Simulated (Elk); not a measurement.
Elk is run on YbPPt (P-6m2, 3 atoms in the cell), and the run fails. The aim is a self-consistent single point with DFT, PBEsol, all-electron FP-LAPW, Elk's shipped species files, APW+lo basis with extra local orbitals.

Cell that was meant: a = 4.0767 Å, b = 4.0767 Å, c = 4.0959 Å, α = 90.00°, β = 90.00°, γ = 120.00°.

Part of the input:

```
tasks
  0
xctype
  22

rgkmax
```

Output, abridged:

```
│ Elk code version 10.2.4 started │

Error(readinput): error reading tasks
(blank line required after tasks block)
```

### Question
From the messages shown, name the fault and mend the input.

### Answer
The fault is no blank line behind the list of tasks. The list is read up to a blank line. To fix it, add the blank line. The program stopped before any SCF iteration.

The sound input it was made from differs as follows (other fixes are possible):
```diff
+
```

With that input, the run converged in 21 iterations: free energy E − TS -894028.5201 eV; pressure from finite strains at a fixed basis (rough; not comparable with other codes) -6.86 GPa; Fermi level (on the code's own zero) 9.58 eV (DFT, PBEsol, all-electron FP-LAPW, Elk's shipped species files, APW+lo basis with extra local orbitals).

On the sound input: the starting cell comes from a database of computed structures (which also holds hypothetical and non-ambient phases and stackings), without a prior relaxation at this level. Spin polarisation is off, so a magnetic state, if there is one, cannot be reached. The f electrons are in the valence without U or exact exchange, which can misplace them near the Fermi level. Spin-orbit terms, which matter for f shells, are left out. Values depend on the basis (sphere radii, cutoffs, local orbitals), which need not be converged. Without a gap this mesh is coarse (it stands for a supercell whose shortest vector is 16 Å).
